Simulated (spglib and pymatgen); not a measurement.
Space group Cmm2 (No. 35); a = 11.1023 Å, b = 11.2184 Å, c = 5.2143 Å, α = β = γ = 90.00°

```csv
atom,site,symmetry,x,y,z
Sr,4e,m..,0.0000,0.1620,0.5098
Sm,4d,.m.,0.3385,0.0000,0.4855
Al,4c,..2,0.2500,0.2500,0.0039
Al,4e,m..,0.0000,0.3601,0.9591
Al,4d,.m.,0.1466,0.0000,0.0393
O,4e,m..,0.0000,0.3723,0.2952
O,4d,.m.,0.1559,0.0000,0.7055
O,8f,1,0.1263,0.2927,0.8114
O,8f,1,0.2176,0.1230,0.1991
O,2a,mm2,0.0000,0.0000,0.1610
O,2b,mm2,0.0000,0.5000,0.7999
```

Problem. Generate every atomic position in the conventional cell.

Solution. 48 atoms, in fractional coordinates:

```json
[
 {"atom": "Sr", "x": "0.0000", "y": "0.1620", "z": "0.5098"},
 {"atom": "Sr", "x": "0.0000", "y": "0.8380", "z": "0.5098"},
 {"atom": "Sr", "x": "0.5000", "y": "0.3380", "z": "0.5098"},
 {"atom": "Sr", "x": "0.5000", "y": "0.6620", "z": "0.5098"},
 {"atom": "Sm", "x": "0.1615", "y": "0.5000", "z": "0.4855"},
 {"atom": "Sm", "x": "0.3385", "y": "0.0000", "z": "0.4855"},
 {"atom": "Sm", "x": "0.6615", "y": "0.0000", "z": "0.4855"},
 {"atom": "Sm", "x": "0.8385", "y": "0.5000", "z": "0.4855"},
 {"atom": "Al", "x": "0.2500", "y": "0.2500", "z": "0.0039"},
 {"atom": "Al", "x": "0.2500", "y": "0.7500", "z": "0.0039"},
 {"atom": "Al", "x": "0.7500", "y": "0.2500", "z": "0.0039"},
 {"atom": "Al", "x": "0.7500", "y": "0.7500", "z": "0.0039"},
 {"atom": "Al", "x": "0.0000", "y": "0.3601", "z": "0.9591"},
 {"atom": "Al", "x": "0.0000", "y": "0.6399", "z": "0.9591"},
 {"atom": "Al", "x": "0.5000", "y": "0.1399", "z": "0.9591"},
 {"atom": "Al", "x": "0.5000", "y": "0.8601", "z": "0.9591"},
 {"atom": "Al", "x": "0.1466", "y": "0.0000", "z": "0.0393"},
 {"atom": "Al", "x": "0.3534", "y": "0.5000", "z": "0.0393"},
 {"atom": "Al", "x": "0.6466", "y": "0.5000", "z": "0.0393"},
 {"atom": "Al", "x": "0.8534", "y": "0.0000", "z": "0.0393"},
 {"atom": "O", "x": "0.0000", "y": "0.3723", "z": "0.2952"},
 {"atom": "O", "x": "0.0000", "y": "0.6277", "z": "0.2952"},
 {"atom": "O", "x": "0.5000", "y": "0.1277", "z": "0.2952"},
 {"atom": "O", "x": "0.5000", "y": "0.8723", "z": "0.2952"},
 {"atom": "O", "x": "0.1559", "y": "0.0000", "z": "0.7055"},
 {"atom": "O", "x": "0.3441", "y": "0.5000", "z": "0.7055"},
 {"atom": "O", "x": "0.6559", "y": "0.5000", "z": "0.7055"},
 {"atom": "O", "x": "0.8441", "y": "0.0000", "z": "0.7055"},
 {"atom": "O", "x": "0.1263", "y": "0.2927", "z": "0.8114"},
 {"atom": "O", "x": "0.1263", "y": "0.7073", "z": "0.8114"},
 {"atom": "O", "x": "0.3737", "y": "0.2073", "z": "0.8114"},
 {"atom": "O", "x": "0.3737", "y": "0.7927", "z": "0.8114"},
 {"atom": "O", "x": "0.6263", "y": "0.2073", "z": "0.8114"},
 {"atom": "O", "x": "0.6263", "y": "0.7927", "z": "0.8114"},
 {"atom": "O", "x": "0.8737", "y": "0.2927", "z": "0.8114"},
 {"atom": "O", "x": "0.8737", "y": "0.7073", "z": "0.8114"},
 {"atom": "O", "x": "0.2176", "y": "0.1230", "z": "0.1991"},
 {"atom": "O", "x": "0.2176", "y": "0.8770", "z": "0.1991"},
 {"atom": "O", "x": "0.2824", "y": "0.3770", "z": "0.1991"},
 {"atom": "O", "x": "0.2824", "y": "0.6230", "z": "0.1991"},
 {"atom": "O", "x": "0.7176", "y": "0.3770", "z": "0.1991"},
 {"atom": "O", "x": "0.7176", "y": "0.6230", "z": "0.1991"},
 {"atom": "O", "x": "0.7824", "y": "0.1230", "z": "0.1991"},
 {"atom": "O", "x": "0.7824", "y": "0.8770", "z": "0.1991"},
 {"atom": "O", "x": "0.0000", "y": "0.0000", "z": "0.1610"},
 {"atom": "O", "x": "0.5000", "y": "0.5000", "z": "0.1610"},
 {"atom": "O", "x": "0.0000", "y": "0.5000", "z": "0.7999"},
 {"atom": "O", "x": "0.5000", "y": "0.0000", "z": "0.7999"}
]
```

The structure is the DFT-relaxed one (GGA, GGA+U or r2SCAN) of Materials Project entry mp-1218016. (spglib and pymatgen; tolerance 0.01 Å.)
